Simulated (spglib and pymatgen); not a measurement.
Space group Pm-3m (No. 221); a = b = c = 4.406 Å, α = β = γ = 90.00°

```csv
atom,site,symmetry,x,y,z
Pm,1a,m-3m,0.0000,0.0000,0.0000
As,3c,4/mm.m,0.0000,0.5000,0.5000
```

### Question
How many optical modes are there at Γ, of which symmetry, and which show in IR and Raman spectra?

### Answer
Point group m-3m, 4 atoms in the primitive cell, 12 modes. Γ = 3T1u + T2u. Acoustic: T1u. IR active: 2T1u. Raman active: none. Silent: T2u. (Labels as in phonopy's character tables, standard setting.)

### Question
Which tensor components does the point group allow?

### Answer
| Quantity | Value |
|---|---|
| Point group | m-3m |
| Centre of inversion | yes |
| Chiral (Sohncke) group | no |
| Spontaneous polarisation | forbidden |
| Dielectric tensor | 1 independent; non-zero ε11, ε22, ε33 |
| Piezoelectric tensor | all zero |
| Elastic tensor | 3 independent; non-zero C11, C12, C13, C22, C23, C33, C44, C55, C66 |

(Cartesian frame: a along x, b in the xy plane; Voigt indices.)

Structure: Materials Project mp-1186534, relaxed with DFT. Analysis: spglib and pymatgen, 0.01 Å.
